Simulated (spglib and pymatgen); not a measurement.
Space group P4/nmm, origin choice 1 (No. 129); a = b = 4.5194 Å, c = 10.4826 Å, α = β = γ = 90.00°

```csv
atom,site,symmetry,x,y,z
Sr,2c,4mm,0.5000,0.0000,0.2503
Ga,2c,4mm,0.0000,0.5000,0.1257
Ga,2b,-4m2,0.5000,0.5000,0.5000
Au,2c,4mm,0.0000,0.5000,0.3716
Au,2a,-4m2,0.0000,0.0000,0.0000
```

The cell is strained by -2 % along [010]; perpendicular directions and fractional coordinates are kept.

Which space group has the crystal after this change?

Orthorhombic, point group mmm (order 8, from 16), Pearson symbol oP10. Geometry alone; nothing is said of energy. Sites in one of the equivalent settings:

Space group Pmmn, origin choice 1 (No. 59); a = 4.4290 Å, b = 4.5194 Å, c = 10.4826 Å, α = 90.00°, β = 90.00°, γ = 90.00°

```
atom  site  symmetry       x       y       z
----  ----  --------  ------  ------  ------
Sr      2b       mm2  0.5000  0.0000  0.2503
Ga      2b       mm2  0.0000  0.5000  0.1257
Ga      2a       mm2  0.5000  0.5000  0.5000
Au      2b       mm2  0.0000  0.5000  0.3716
Au      2a       mm2  0.0000  0.0000  0.0000
```

Coordinates from mp-12780 of the Materials Project (computed, not measured). Worked out with spglib and pymatgen to 0.01 Å.
